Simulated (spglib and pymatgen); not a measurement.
Given:

```cif
data_CuInMnTe3
_chemical_formula_sum 'Mn1 In1 Cu1 Te3'
_space_group_name_H-M_alt 'P 1'
_space_group_IT_number 1
_cell_length_a 7.70366
_cell_length_b 7.70366
_cell_length_c 6.27181
_cell_angle_alpha 114.021
_cell_angle_beta 114.021
_cell_angle_gamma 33.788
loop_
_space_group_symop_operation_xyz
  'x, y, z'
loop_
_atom_site_label
_atom_site_type_symbol
_atom_site_fract_x
_atom_site_fract_y
_atom_site_fract_z
_atom_site_occupancy
Mn1 Mn 0.66313 0.66313 0.66266 1
In1 In 0.33544 0.33544 0.34600 1
Cu1 Cu 0.00122 0.00122 0.99322 1
Te1 Te 0.50683 0.50683 0.78150 1
Te2 Te 0.15457 0.15457 0.40564 1
Te3 Te 0.83881 0.83881 0.06098 1
```

Task: Determine the space group and list the independent atoms.

Result: Monoclinic, point group m, Pearson symbol mS12; the primitive cell holds 6 atoms. Sites, in one of the equivalent choices of origin:

Space group Cm (No. 8); a = 14.742 Å, b = 4.477 Å, c = 6.272 Å, α = γ = 90.00°, β = 115.18°

```tsv
atom	site	symmetry	x	y	z
Mn	2a	m	0.3369	0.0000	0.3373
In	2a	m	0.1646	0.5000	0.6540
Cu	2a	m	0.4988	0.5000	0.0068
Te	2a	m	0.4932	0.0000	0.2185
Te	2a	m	0.3454	0.5000	0.5944
Te	2a	m	0.1612	0.0000	0.9390
```

Structure: Materials Project mp-1221781, relaxed with DFT. Analysis: spglib and pymatgen, 0.01 Å.
